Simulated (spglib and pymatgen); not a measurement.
# LaTmS2: a form to analyse

This cell was written in a non-standard basis with a shifted origin.

```xyz
4
Lattice="3.6589 -1.4260 -13.0715 -2.2460 -1.2052 6.6284 -2.3095 -3.8514 -6.7611" Properties=species:S:1:pos:R:3 pbc="T T T"
La    -0.5858    -4.3027   -10.5620
S      0.0022    -2.0028    -1.9832
S     -1.1103    -3.9564    -5.7512
Tm     0.5689    -2.3770    -7.1814
```

Question: Reduce this cell to its standard setting and name the space group.

Answer: Trigonal, point group -3m, Pearson symbol hR4; the primitive cell holds 4 atoms. Sites, in one of the equivalent choices of origin:

Space group R-3m, hexagonal axes (No. 166); a = 3.930 Å, b = 3.930 Å, c = 20.188 Å, α = 90.00°, β = 90.00°, γ = 120.00°

```
atom  site  symmetry       x       y       z
----  ----  --------  ------  ------  ------
La      3a       -3m  0.0000  0.0000  0.0000
Tm      3b       -3m  0.0000  0.0000  0.5000
S       6c        3m  0.0000  0.0000  0.2403
```

The structure is the DFT-relaxed one (GGA, GGA+U or r2SCAN) of Materials Project entry mp-1222701. (spglib and pymatgen; tolerance 0.01 Å.)
